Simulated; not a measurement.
Consider the energy of the reaction as written. Reaction: 4 cell B + 1/2 N2 (gas) → cell A. The sign is products less reactants.

Cell A: a slab of TiN (rock salt, Fm-3m) cut along (100), 41 atoms, square cell of 6.01 Å (36.1 Å²), symmetry P4mm, 9.7 Å thick under 16 Å of vacuum, in-plane vectors held at the crystal's; planes from bottom to top: Ti4N4 × 5 | N, its two faces unlike (dipole correction applied); added, foreign or displaced atoms, above the top plane: N bound to 1 N at 1.32 Å; partly filled levels (a metallic host or states in the gap) with PBE; spin state with PBE: no moments, k-point mesh 4×4×1.
```xyz
41
Lattice="6.0062 0.0000 0.0000 0.0000 6.0062 0.0000 0.0000 0.0000 25.5959" Properties=species:S:1:pos:R:3 pbc="T T T"
Ti     0.0000     0.0000     8.1277
Ti     0.0000     3.0031     8.1277
N      1.5016     1.5016     7.9379
N      1.5016     4.5047     7.9527
Ti     3.0031     0.0000     8.1277
Ti     3.0031     3.0031     8.1277
N      4.5047     1.5016     7.9527
N      4.5047     4.5047     7.9523
N     -0.0002    -0.0002    10.1214
Ti     1.5016     1.5016    10.1356
N     -0.0002     3.0033    10.1214
Ti     1.5016     4.5047    10.1308
N      3.0033    -0.0002    10.1214
Ti     4.5047     1.5016    10.1308
N      3.0033     3.0033    10.1214
Ti     4.5047     4.5047    10.1540
Ti    -0.0049    -0.0049    12.2249
Ti    -0.0049     3.0080    12.2249
N      1.5016     1.5016    12.2736
N      1.5016     4.5047    12.2439
Ti     3.0080    -0.0049    12.2249
Ti     3.0080     3.0080    12.2249
N      4.5047     1.5016    12.2439
N      4.5047     4.5047    12.2462
N     -0.0040    -0.0040    14.3789
Ti     1.5016     1.5016    14.3846
N     -0.0040     3.0071    14.3789
Ti     1.5016     4.5047    14.3812
N      3.0071    -0.0040    14.3789
Ti     4.5047     1.5016    14.3812
N      3.0071     3.0071    14.3789
Ti     4.5047     4.5047    14.3212
Ti    -0.0462    -0.0462    16.4172
Ti    -0.0462     3.0493    16.4172
N      1.5016     1.5016    16.3050
N      1.5016     4.5047    16.5336
Ti     3.0493    -0.0462    16.4172
Ti     3.0493     3.0493    16.4172
N      4.5047     1.5016    16.5336
N      4.5047     4.5047    16.5759
N      1.5016     1.5016    17.6260
```

Cell B: a slab of TiN (rock salt, Fm-3m) cut along (100), 10 atoms, square cell of 3.00 Å (9.0 Å²), symmetry P4/mmm, 8.6 Å thick under 16 Å of vacuum, in-plane vectors held at the crystal's; planes from bottom to top: TiN × 5; all atoms within 0.5 Å of the crystal's sites, so no reconstruction; partly filled levels (a metallic host or states in the gap) with PBE; spin state with PBE: no moments, k-point mesh 10×10×1.
```xyz
10
Lattice="3.0031 0.0000 0.0000 0.0000 3.0031 0.0000 0.0000 0.0000 24.4941" Properties=species:S:1:pos:R:3 pbc="T T T"
Ti     0.0000     0.0000     8.1149
N      1.5016     1.5016     7.9359
N      0.0000     0.0000    10.1229
Ti     1.5016     1.5016    10.1186
Ti     0.0000     0.0000    12.2470
N      1.5016     1.5016    12.2470
N      0.0000     0.0000    14.3711
Ti     1.5016     1.5016    14.3755
Ti     0.0000     0.0000    16.3792
N      1.5016     1.5016    16.5582
```

Reference: an isolated N2 molecule (singlet) in a box of 11 × 11 × 13 Å.

Plane-wave PAW calculations with the program, its default PAW set, cutoff 420 eV, 500 eV for r2SCAN. The structures are at rest with PBE, within the held lattices; other levels are single points on them. Neutral cells; Fermi-Dirac smearing of at most 0.05 eV in the solids, energies taken to zero width. The lattices are those relaxed with PBE, so at other levels the solids can be strained, which adds to the spread. Larger cells are relaxed from a start prepared with the learned potential CHGNet, on a coarser mesh till forces fall under 0.03 eV/Å, which some starts already meet. A dispersion term (D3(BJ), or D4 for r2SCAN) was computed beside these levels and is taken off wherever the name lacks it. Nuclei at rest; no vibrational terms. Cells are local rest points, mostly with their start's symmetry. Values are for these cell sizes. The cells' k-point meshes differ in density, so the last digit is unsettled. Cell A has symmetry P4mm and got no random move, so less symmetric positions, which may lie lower, weren't tried.

### Question
What value does r2SCAN give?

### Answer
1.68 eV, for 4 cell B + 1/2 N2 (gas) → cell A.

### Question
How does the value move with the functional?

### Answer
```tsv
Level	value (eV)	less r2SCAN
PBE	1.76	0.08
```

The levels span only 0.08 eV, too little to tell them apart.
